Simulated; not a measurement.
Input and output of a self-consistent single point for the (110) slab of GaAs (cut from a parent of space group no. 216; 8 atoms in the cell) (unnamed code).

Computed with PBEsol, PAW files made with PBE (plane waves; the unnamed code).

```
GaAs
1.0
    5.67825     0.00000     0.00000
    0.00000     4.01513     0.00000
    0.00000     0.00000    20.02272
As Ga
4 4
Direct
  0.25000   0.25000   0.34960
  0.75000   0.75000   0.44987
  0.25000   0.25000   0.55014
  0.75000   0.75000   0.65040
  0.00000   0.25000   0.44987
  0.50000   0.75000   0.34960
  0.00000   0.25000   0.65040
  0.50000   0.75000   0.55014
```

Reference input (self-consistent single point, DFT, PBEsol, plane waves, PAW files made with PBE): basis.ecutwfc = 30.9 Ry; kpoints.mp_grid.grid = 3 5 1; hamiltonian.xc = pbesol; hamiltonian.pseudopotentials = {kind: paw} (the program's default PAW files); scf.occupations.method = fermi_dirac; scf.occupations.width = 0.0015 Ry. This run's input differs from it in these lines:

Input for the unnamed code:
```diff
@@ -17,3 +17,3 @@
 kpoints:
-  mp_grid: { grid: [3, 5, 1] }
+  mp_grid: { grid: [5, 7, 1] }
 hamiltonian:
```

The program printed (abridged):

```
SCF iter   1: F=—  HF=-34225.456217 eV  |F-HF|=—  |Δ(HF+E_count)|=         —  Δρ=2.47e-2  dr2=4.70e0  ethr=3.10e-3  ⟨swp⟩=6.4  Hψ=3266  notcnv=0  defer=10
all-band conjugate gradients solve this SCF's bands
preconditioner: auto → Resta (q_TF=auto, 2.159 Å⁻¹)
SCF iter   2: F=—  HF=-34224.338696 eV  |F-HF|=—  |Δ(HF+E_count)|=    1.12e0  Δρ=1.18e-2  dr2=5.43e-1  ethr=3.10e-3  ⟨swp⟩=4.0  Hψ=1526  notcnv=0  defer=71
   [... lines left out ...]
SCF iter   7: F=—  HF=-34224.246412 eV  |F-HF|=—  |Δ(HF+E_count)|=   1.38e-4  Δρ=7.95e-5  dr2=2.78e-5  ethr=1.10e-7  ⟨swp⟩=2.0  Hψ=1180  notcnv=0  defer=67
SCF iter   8: F=—  HF=-34224.246455 eV  |F-HF|=—  |Δ(HF+E_count)|=   4.27e-5  Δρ=2.43e-5  dr2=2.19e-6  ethr=2.48e-8  ⟨swp⟩=2.0  Hψ=1341  notcnv=0  defer=67
SCF iter   9: F=—  HF=-34224.246456 eV  |F-HF|=—  |Δ(HF+E_count)|=   1.65e-6  Δρ=5.14e-6  dr2=1.51e-7  ethr=1.96e-9  ⟨swp⟩=2.0  Hψ=1421  notcnv=0  defer=67
SCF iter  10: F=-34224.246456 eV  HF=-34224.246456 eV  |F-HF|=4.54e-8  |Δ(HF+E_count)|=   4.76e-8  Δρ=2.35e-6  dr2=2.96e-8  ethr=8.93e-11  ⟨swp⟩=13.5  Hψ=4235  notcnv=0
SCF 1 converged in 10 iterations: F = -34224.246456 eV  dr2 = 2.96e-8
Free energy (F): -34224.246456 eV
Internal energy: -34224.246456 eV  (E = F + TS)
E sigma→0 (E₀):  -34224.246456 eV
Entropy (-TS):   -0.000000 eV (-0.000 meV/atom)
Fermi energy:    0.413816 eV
--- Forces (eV/Å), atoms counted from 1 ---
  atom   1  As     0.15749930     0.00000000    -1.03125085
  atom   2  As     0.60352514     0.00000000    -0.55966059
  atom   3  As     0.60352514     0.00000000     0.55966059
  atom   4  As     0.15749930     0.00000000     1.03125085
  atom   5  Ga     0.06333273    -0.00000000    -0.01474399
  atom   6  Ga    -0.82435045     0.00000000     1.21748866
  atom   7  Ga    -0.82435045     0.00000000    -1.21748866
  atom   8  Ga     0.06333273    -0.00000000     0.01474399
--- Stress (GPa, compression-positive) ---
       -0.850379       0.000000       0.000000
        0.000000      -0.892992       0.000000
        0.000000       0.000000       0.011082
  P = ⅓ Tr σ = -0.5774 GPa (-5.774 kbar)
  The stress holds the Pulay correction. Without it, at fixed plane waves, as pw.x and ABINIT print it: P = -0.5886 GPa
```

The run converged in 10 iterations. Against the reference run the free energy drops by 6.2 meV/atom, the largest force goes from 1.487 to 1.470 eV/Å and the gap on the mesh goes from 0.572 to 0.537 eV.

The starting cell has typed, rounded lattice constants, without a prior relaxation at this level. The slab is cut from that crystal, and its faces are unrelaxed. Its lattice was rescaled by up to half a per cent. Spin polarisation is off, though cut faces can carry moments; a gap of a slab can lie between surface states. Forces in this geometry exceed 1 eV/Å.
